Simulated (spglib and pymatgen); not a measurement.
Space group P4₁2₁2 (No. 92); a = 7.817 Å, b = 7.817 Å, c = 14.627 Å, α = 90.00°, β = 90.00°, γ = 90.00°

```tsv
atom	site	symmetry	x	y	z
Ce	4a	..2	0.3214	0.3214	0.5000
Ce	8b	1	0.0038	0.3601	0.0427
Ce	8b	1	0.4959	0.3672	0.1247
Si	8b	1	0.2081	0.1564	0.1895
Si	8b	1	0.7017	0.0647	0.0590
```

Primitive lattice vectors (Å):
```
 7.8172   0.0000   0.0000
 0.0000   7.8172   0.0000
 0.0000   0.0000  14.6274
```

**Question.** Compute the reciprocal basis b1, b2, b3 (a_i·b_j = 2π δ_ij).

**Answer.** rows in 1/Å:
```
0.8038  0.0000  0.0000
0.0000  0.8038  0.0000
0.0000  0.0000  0.4295
```

Zone volume 0.2775 Å⁻³.

**Question.** How many irreducible k-points remain of a Γ-centred 6×6×4 mesh, with time reversal?

**Answer.** 30 of 144.

Structure: Materials Project mp-1196829, relaxed with DFT. By spglib and pymatgen, symprec 0.01 Å.
